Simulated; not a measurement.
Species: SiH$_{2}$I$_{2}$, charge 0, singlet. SiH2I2 (SMILES I[SiH2]I).
B3LYP-D3(BJ)/def2-TZVP minimum from the program:
```xyz
5

Si    -0.0132    -1.1781     0.0264
I      2.0297     0.1719     0.0496
I     -2.0254     0.2149    -0.0582
H     -0.0545    -1.9756     1.2638
H      0.0097    -2.0310    -1.1740
```

Atomisation energy term by term, kcal/mol (programs: the program). UHF or UKS for unpaired electrons; spin-orbit terms are left out. Cores are frozen in correlated methods (noble-gas shells, and filled d and f shells in the p block). Past Kr the def2 sets carry scalar-relativistic core potentials. CBS(X,Y): correlation extrapolated as X^-3, Hartree-Fock from the larger set. A bracket is a step between two methods taken in the basis named. For partners of very few electrons the exact lower level stands in for a higher one. Spin-orbit terms, left out, reach several kcal/mol for Br and I, and more for heavier atoms.

| term | basis | kcal/mol |
|---|---|---|
| Hartree-Fock | def2-QZVPP | 215.66 |
| CCSD correlation | CBS(def2-TZVPP,def2-QZVPP) | 74.30 |
| (T) | CBS(def2-TZVPP,def2-QZVPP) | 6.10 |
| CCSDT(Q) - CCSD(T) | def2-SVP | 0.32 |
| sum: De |  | 296.4 |
